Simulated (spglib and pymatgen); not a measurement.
```cif
data_Co4Ni8S16
_chemical_formula_sum 'Co4 Ni8 S16'
_space_group_name_H-M_alt 'Imma'
_space_group_IT_number 74
_space_group_name_Hall '-I 2b 2'
_cell_length_a 6.57811
_cell_length_b 6.63141
_cell_length_c 9.33849
_cell_angle_alpha 90.000
_cell_angle_beta 90.000
_cell_angle_gamma 90.000
loop_
_atom_site_label
_atom_site_type_symbol
_atom_site_symmetry_multiplicity
_atom_site_Wyckoff_symbol
_atom_site_fract_x
_atom_site_fract_y
_atom_site_fract_z
_atom_site_occupancy
Co1 Co 4 c 0.25000 0.25000 0.25000 1
Ni1 Ni 4 e 0.00000 0.25000 0.62559 1
Ni2 Ni 4 a 0.00000 0.00000 0.00000 1
S1 S 8 i 0.23494 0.25000 0.01012 1
S2 S 8 h 0.00000 0.02011 0.24279 1
```

Q: Do the factor-group analysis of the Γ-point phonons.

A: Point group mmm, 14 atoms in the primitive cell, 42 modes. Γ = 5Ag + 2B1g + 4B2g + 4B3g + 4Au + 9B1u + 7B2u + 7B3u. Acoustic: B1u + B2u + B3u. IR active: 8B1u + 6B2u + 6B3u. Raman active: 5Ag + 2B1g + 4B2g + 4B3g. Silent: 4Au. (Labels as in phonopy's character tables, standard setting.)

Structure: Materials Project mp-674355, relaxed with DFT. By spglib and pymatgen, symprec 0.01 Å.
